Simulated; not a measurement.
PBE against PBE0 for [Al(Me)2(NH3)]+. Each level is taken at its own relaxed geometries (where no basis is named, def2-TZVP; DFT functionals carry a dispersion term only where D3 is named).

The structure compared is the lowest at PBE0 among those that both levels reach and that pass the checks made (modes over 15 cm⁻¹, clear bonding, no singlet with degenerate open orbitals and, where defined, T1 under 0.022 for singlets or 0.03 for open shells and <S²> within 0.1 of the pure value). Its geometry at PBE0:

```xyz
13

Al     0.0020     0.2674     0.0591
C      1.3727     1.1244    -0.9756
H      2.3690     0.7604    -0.7028
H      1.3662     2.2058    -0.8205
H      1.2482     0.9433    -2.0482
C     -1.3726     0.6092     1.3542
H     -2.3515     0.2542     1.0164
H     -1.4621     1.6782     1.5609
H     -1.1617     0.1090     2.3055
N      0.0036    -1.7018    -0.3708
H     -0.6888    -1.9384    -1.0832
H     -0.2248    -2.2821     0.4367
H      0.8996    -2.0294    -0.7318
```
Charge +1, spin multiplicity 1.

```
quantity                                                PBE  r2SCAN  B3LYP (VWN5)   PBE0  PBE − PBE0
----------------------------------------------------  -----  ------  ------------  -----  ----------
triplet above singlet (kcal/mol)                       68.7    67.8          71.8   71.5        -2.8
mean C–Al bond of the singlet (Å)                     1.931   1.917         1.926  1.919      +0.011
mean C–H bond of the singlet (Å)                      1.101   1.094         1.094  1.094      +0.007
mean N–Al bond of the singlet (Å)                     2.040   2.013         2.030  2.016      +0.024
mean N–H bond of the singlet (Å)                      1.029   1.022         1.022  1.020      +0.009
highest mode of the singlet (cm⁻¹)                     3431    3508          3493   3542        -111
harmonic zero-point energy of the singlet (kcal/mol)  67.29   68.87         68.93  69.25       -1.96
```

Energy differences are electronic, without zero-point terms. Open shells are unrestricted. Singlets are unrestricted at PBE, r2SCAN, B3LYP (VWN5), PBE0. Only some starts were tried; other isomers or loose complexes may lie lower. Modes are matched by rank, not by symmetry. The multiplicity alone is fixed; the levels may sit in different spatial states. 

PBE0 is itself an approximate functional, so these are differences between two approximations. Differences are taken before rounding.
Like structures have the same bonds, angles within 12° and torsions within 30°; open shells and d-metal species must also agree within 0.045 Å and 12 % in the top mode, and such a diatomic may not be both longer by over 0.015 Å and stiffer by over 3 % at one level, to screen out the grossest mismatches of electronic state.
Bonds are judged by distance (1.2 times the sum of covalent radii, 1.32 for bridging hydrogen, 1.5 where pieces are held stiffly; atoms across a flat four-ring of two O, N, S or halogen bridges, and doubly bridged s-block atoms, are not joined).
